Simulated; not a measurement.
Species: C₃H₅O, SMILES `[H]/[O+]=C/C=C` (C–C–C–O torsion 180°) (charge 1, multiplicity 1), formula C₃H₅O.

**Question.** How many basis functions does frozen-core CCSD(T)/cc-pVTZ // TPSSh-D3(BJ)/def2-TZVP use, how many core orbitals are frozen, and how many electrons are correlated?

**Answer.** 190 basis functions and 4 frozen orbitals, which leaves 22 correlated electrons. Core time is of the order of minutes.
